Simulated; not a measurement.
Constitutional and geometric isomers with formula C3H4O. All species are isolated molecules in the gas phase. One relaxed conformer stands for each flexible species; it need not be the lowest. Strings in code marks are SMILES.

Quantity: electronic energy of isomers of C3H4O relative to `C=CC=O` (C–C–C–O torsion 180°), in eV. The restricted reference of `C=CC=O` is unstable towards unrestricted orbitals.

A: `C=C1CO1`
B: `C#CCO`
C: `O=C1CC1`
D: `OC1=CC1` (H–O–C–C torsion 180°)
E: `CC#CO`

Question: Put the candidates in order of electronic energy of isomers of C3H4O relative to `C=CC=O` (C–C–C–O torsion 180°), lowest first, for frozen-core CCSDT(Q)/6-31g // B3LYP-D3(BJ)/def2-TZVP.

Answer: C (1.19 eV), B (1.32 eV), E (1.53 eV), A (1.92 eV), D (2.52 eV)
